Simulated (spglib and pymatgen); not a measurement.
**LaLuO3: one structure**

Input:

```
LaLuO3
1.0
    5.97112     0.00000     0.00000
    0.00000     8.32191     0.00000
    0.00000     0.00000     5.78623
La Lu O
4 4 12
Direct
  0.95124   0.75000   0.01399
  0.04876   0.25000   0.98601
  0.54876   0.25000   0.51399
  0.45124   0.75000   0.48601
  0.00000   0.50000   0.50000
  0.50000   0.50000   0.00000
  0.50000   0.00000   0.00000
  0.00000   0.00000   0.50000
  0.30292   0.06177   0.69552
  0.69708   0.93823   0.30448
  0.19708   0.93823   0.19552
  0.80292   0.06177   0.80448
  0.80292   0.43823   0.80448
  0.19708   0.56177   0.19552
  0.69708   0.56177   0.30448
  0.30292   0.43823   0.69552
  0.45184   0.25000   0.11673
  0.54816   0.75000   0.88327
  0.04816   0.75000   0.61673
  0.95184   0.25000   0.38327
```

### Question
What is the symmetry of this crystal? Give space group, standard cell and sites.

### Answer
Orthorhombic, point group mmm, Pearson symbol oP20; the primitive cell holds 20 atoms. Sites, in one of the equivalent choices of origin:

Space group Pnma (No. 62); a = 5.971 Å, b = 8.322 Å, c = 5.786 Å, α = 90.00°, β = 90.00°, γ = 90.00°

```json
[
 {"atom": "La", "site": "4c", "symmetry": ".m.", "x": "0.0488", "y": "0.2500", "z": "0.9860"},
 {"atom": "Lu", "site": "4b", "symmetry": "-1", "x": "0.0000", "y": "0.0000", "z": "0.5000"},
 {"atom": "O", "site": "8d", "symmetry": "1", "x": "0.1971", "y": "0.5618", "z": "0.1955"},
 {"atom": "O", "site": "4c", "symmetry": ".m.", "x": "0.4518", "y": "0.2500", "z": "0.1167"}
]
```

Structure: Materials Project mp-22220, relaxed with DFT. (spglib and pymatgen; tolerance 0.01 Å.)
